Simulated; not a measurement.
A set of related cells and their density of states at the Fermi level.

Cell A: a periodic stack of composition Ni4Si12, 3.78 g/cm³, strained in plane, with a, b and their angle held at those of NiSi2 (Fm-3m); spin state with PBE: no moments, k-point mesh 9×9×2.
```xyz
16
Lattice="3.8494 0.0000 0.0000 -1.9247 3.3337 0.0007 0.0000 2.2268 19.5573" Properties=species:S:1:pos:R:3 pbc="T T T"
Si     0.0000     0.0018    -0.0068
Si     0.0000     2.2237     0.7784
Si     0.0000     2.2221     3.1550
Si     1.9247     1.1103     3.9395
Si     1.9247     1.1144     6.3019
Ni     1.9247     3.3372     7.1480
Si     0.0000     2.2260     7.7496
Si     1.9247     3.3370     9.4130
Ni     0.0000     2.2259    10.1983
Si     0.0000     4.4483    10.9437
Si     0.0000     2.2244    12.5471
Ni     0.0000     4.4468    13.2925
Si     1.9247     3.3356    14.0778
Si     0.0000     4.4466    15.7412
Ni     1.9247     3.3355    16.3428
Si     0.0000     2.2246    17.1881
```

Cell B: a periodic stack of composition Ni4Si24, 3.03 g/cm³, strained in plane, with a, b and their angle held at those of Si (diamond, Fd-3m); spin state with PBE: no moments, k-point mesh 9×9×1.
```yaml
crystal:
  lattice:
    - [3.86787, 0.00000, 0.00000]
    - [-1.93393, 3.34967, 0.00020]
    - [0.00000, 2.23539, 38.41964]
  atoms:
    - { symbol: Si, position: [0.00051, 0.00103, 0.99906] }
    - { symbol: Si, position: [0.32710, 0.65420, 0.01926] }
    - { symbol: Si, position: [0.30648, 0.61295, 0.08105] }
    - { symbol: Si, position: [0.63296, 0.26592, 0.10154] }
    - { symbol: Si, position: [0.61235, 0.22470, 0.16323] }
    - { symbol: Si, position: [0.93884, 0.87768, 0.18374] }
    - { symbol: Si, position: [0.91824, 0.83647, 0.24540] }
    - { symbol: Si, position: [0.24472, 0.48944, 0.26590] }
    - { symbol: Si, position: [0.22413, 0.44825, 0.32756] }
    - { symbol: Si, position: [0.55061, 0.10122, 0.34806] }
    - { symbol: Si, position: [0.53001, 0.06002, 0.40972] }
    - { symbol: Si, position: [0.85650, 0.71299, 0.43023] }
    - { symbol: Si, position: [0.83589, 0.67177, 0.49192] }
    - { symbol: Si, position: [0.16237, 0.32474, 0.51242] }
    - { symbol: Si, position: [0.14175, 0.28349, 0.57421] }
    - { symbol: Si, position: [0.46833, 0.93666, 0.59440] }
    - { symbol: Si, position: [0.44800, 0.89600, 0.65582] }
    - { symbol: Ni, position: [0.77415, 0.54829, 0.67740] }
    - { symbol: Si, position: [0.10225, 0.20451, 0.69307] }
    - { symbol: Si, position: [0.75453, 0.50906, 0.73637] }
    - { symbol: Ni, position: [0.08116, 0.16231, 0.75650] }
    - { symbol: Si, position: [0.40804, 0.81608, 0.77583] }
    - { symbol: Si, position: [0.06080, 0.12161, 0.81763] }
    - { symbol: Ni, position: [0.38769, 0.77538, 0.83696] }
    - { symbol: Si, position: [0.71432, 0.42864, 0.85709] }
    - { symbol: Si, position: [0.36659, 0.73319, 0.90039] }
    - { symbol: Ni, position: [0.69470, 0.38940, 0.91606] }
    - { symbol: Si, position: [0.02085, 0.04169, 0.93764] }
```

Computed with an electronic-structure code (plane waves, PAW), the program's default PAW set, cutoff 420 eV, 500 eV for r2SCAN. The structures are at rest with PBE, within the held lattices; other levels are single points on them. Neutral cells; Fermi-Dirac smearing of at most 0.05 eV in the solids, energies taken to zero width. The lattices are those relaxed with PBE or held as stated, so at other levels the solids can be strained, which adds to the spread. Larger cells are relaxed from a start prepared with the learned potential CHGNet till forces fall under 0.03 eV/Å, which some starts already meet. No structure search was made; lower ones may exist. Values are for these cell sizes. A dispersion term ran beside these levels; it doesn't touch the electrons. Both spins, broadened by a Gaussian of 0.2 eV on the run's mesh.

### Question
What does r2SCAN give for the density of states at the Fermi level of each cell (states/eV per atom)?

### Answer
```tsv
system	r2SCAN
A	0.20
B	0.13
```

With r2SCAN the value of A exceeds that of B by 0.07 states/eV per atom.

### Question
And at the other levels?

### Answer
| cell | PBE |
|---|---|
| A | 0.23 |
| B | 0.15 |

With PBE the value of A exceeds that of B by 0.08 states/eV per atom.

The program is an electronic-structure code.
